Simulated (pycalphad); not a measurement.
# Phase fractions of Mg-1.51Cr-4.75Cu-9.33Al (at.%)

All values are pycalphad results on the COST 507 light-alloy database (1999) (1 atm), not direct measurements. No gas phase is included, though pure Mg would boil below 1377 °C. These are 1990s assessments: newer ones move some temperatures and phases. Not assessed as a whole: an extrapolation from subsystems, which can miss ternary compounds. Amounts are mole fractions of atoms. Kinetics are ignored, which matters at the lower temperatures.

```tsv
T (°C)	liquid	bcc	ALCR2	AL8CR5_L	hcp	LAVES_C15	LAVES_C36	AL9CR4_L	AL4CR
1377	0.983	0.017	-	-	-	-	-	-	-
1327	0.982	0.018	-	-	-	-	-	-	-
1277	0.982	0.018	-	-	-	-	-	-	-
1227	0.981	0.019	-	-	-	-	-	-	-
1177	0.981	0.019	-	-	-	-	-	-	-
1127	0.980	0.020	-	-	-	-	-	-	-
1077	0.980	0.020	-	-	-	-	-	-	-
1027	0.979	0.021	-	-	-	-	-	-	-
977	0.979	0.021	-	-	-	-	-	-	-
927	0.979	0.021	-	-	-	-	-	-	-
877	0.978	0.009	0.013	-	-	-	-	-	-
827	0.977	-	0.023	-	-	-	-	-	-
777	0.977	-	0.023	-	-	-	-	-	-
727	0.977	-	0.023	-	-	-	-	-	-
677	0.977	-	0.023	-	-	-	-	-	-
627	0.963	-	0.002	0.035	-	-	-	-	-
577	0.961	-	-	0.039	-	-	-	-	-
527	0.533	-	-	0.039	0.428	-	-	-	-
477	-	-	-	0.039	0.822	0.071	0.068	-	-
427	-	-	-	0.039	___	-	___	-	-
377	-	-	-	0.026	0.809	-	0.149	0.017	-
327	-	-	-	0.003	0.804	-	0.148	0.045	-
277	-	-	-	-	0.801	-	0.150	0.049	-
227	-	-	-	-	0.798	-	0.151	0.045	0.007
177	-	-	-	-	0.796	-	0.150	0.040	0.015
127	-	-	-	-	0.795	-	0.149	0.036	0.020
77	-	-	-	-	0.795	-	0.148	0.034	0.023
```

### Question
Fill in the missing entries.

### Answer

- 427, hcp: 0.814
- 427, LAVES_C36: 0.147

Database names, with the compositions (at.%) that they take in these runs: ALCR2: Cr 67 Al 33; AL8CR5_L: Al 62 Cr 38; LAVES_C15: Cu 36 Mg 34 Al 31; LAVES_C36: Al 34 Mg 33 Cu 31-33; AL9CR4_L: Al 69 Cr 31; AL4CR: Al 80 Cr 20.
